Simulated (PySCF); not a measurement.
Gas-phase reaction: GaH3.NH3 = GaH3 + 3 H + N

Computed with PySCF (xtb for GFN2) and rigid-rotor harmonic-oscillator thermochemistry at 1 bar. † marks an energy on the PBE0/def2-TZVP geometry and frequencies; other levels use their own. MP2 and CCSD(T) freeze the core. Open shells (unrestricted): H (multiplicity 2), N (multiplicity 4); the rest are closed-shell singlets. GFN2 has no spin-polarisation term. Ga: all electrons, no relativistic terms. Adducts (GaH3.NH3) have no counterpoise correction, and HF, PBE, BLYP, B3LYP and PBE0 lack dispersion. GaH3.NH3, GaH3: computed as isolated molecules; such fragments, hydroxides, amides, oligomers or adducts are transient or little studied in the gas. MP2 isn't extrapolated to the basis-set limit; its ΔH°(298 K) is 1165.6 kJ in def2-SVP and 1223.2 kJ in def2-TZVPP. CCSD(T) isn't extrapolated to the basis-set limit; its ΔH°(298 K) is 1174.2 kJ in def2-SVP and 1227.0 kJ in def2-TZVPP. The harmonic model lacks anharmonicity and excited electronic states, which grow with temperature; levels with a mode under 35 cm⁻¹ are left out. Soft modes under 120 cm⁻¹ make the harmonic entropy rough for GaH3.NH3.

ΔH° and ΔS° at 298 K: CCSD(T)/def2-TZVPP† 1227 kJ, 432 J/K; GFN2-xTB 1724 kJ, 431 J/K; MP2/def2-SVP† 1166 kJ, 432 J/K.

### Question
With the heat capacities included, give log10 K (1 bar) at 500, 600, 1000, 1800, 2000 K from CCSD(T)/def2-TZVPP†, GFN2-xTB, MP2/def2-SVP†.

### Answer
| T (K) | CCSD(T)/def2-TZVPP† | GFN2-xTB | MP2/def2-SVP† |
|---|---|---|---|
| 500 | -105.4 | -157.4 | -98.9 |
| 600 | -83.8 | -127.2 | -78.5 |
| 1000 | -40.6 | -66.6 | -37.4 |
| 1800 | -11.6 | -26.1 | -9.8 |
| 2000 | -8.0 | -21.1 | -6.4 |
